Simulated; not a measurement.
Spin states of Zn(Et)2, started from a rough parent molecule geometry. Each multiplicity (1, 3) was relaxed separately from this start (or a copy with other small noise):

```xyz
15

Zn    -0.1432    -0.0052     0.2696
C      1.6321    -0.8485     1.0387
C      1.6279    -2.3603     0.7369
H      1.5479    -0.6967     2.1327
H      2.4781    -0.3668     0.6901
H      1.7081    -2.5232    -0.3522
H      0.7752    -2.8839     1.1078
H      2.5485    -2.7966     1.2042
C     -1.7389     0.8823    -0.6101
C     -1.4852     2.2905    -1.1435
H     -2.5947     0.9853     0.1124
H     -2.1199     0.3085    -1.4811
H     -0.7062     2.2951    -1.8591
H     -1.1490     2.9696    -0.3002
H     -2.3806     2.7499    -1.5462
```

Charge 0. Energies are electronic, without zero-point terms. Runs at multiplicity 5 are not shown (unconverged, doubtful or too high), so this orders the listed states alone. The multiplicity alone is fixed; the spatial state is the one that the search reached.

**Question.** What spin state does PBE0/def2-TZVP (unrestricted) prefer here?

**Answer.** Singlet < triplet. The singlet lies lowest; the triplet follows 59.7 kcal/mol above it.

```json
[
 {"state": "singlet", "ΔE (kcal/mol)": "0.0", "<S²>": "0.00", "point group": "C2", "bonding": "same bonds, linear", "Hessian": "very flat minimum (lowest mode 3i cm⁻¹; its symmetry is not resolved)"},
 {"state": "triplet", "ΔE (kcal/mol)": "59.7", "<S²>": "2.02", "point group": "C1", "bonding": "same bonds, bent, 91°", "Hessian": "minimum"}
]
```

- singlet: distances Zn1–C2 1.960 Å, Zn1–C9 1.960 Å; angles at Zn1 180°.
- triplet: distances Zn1–C2 2.208 Å, Zn1–C9 2.205 Å; angles at Zn1 91°.
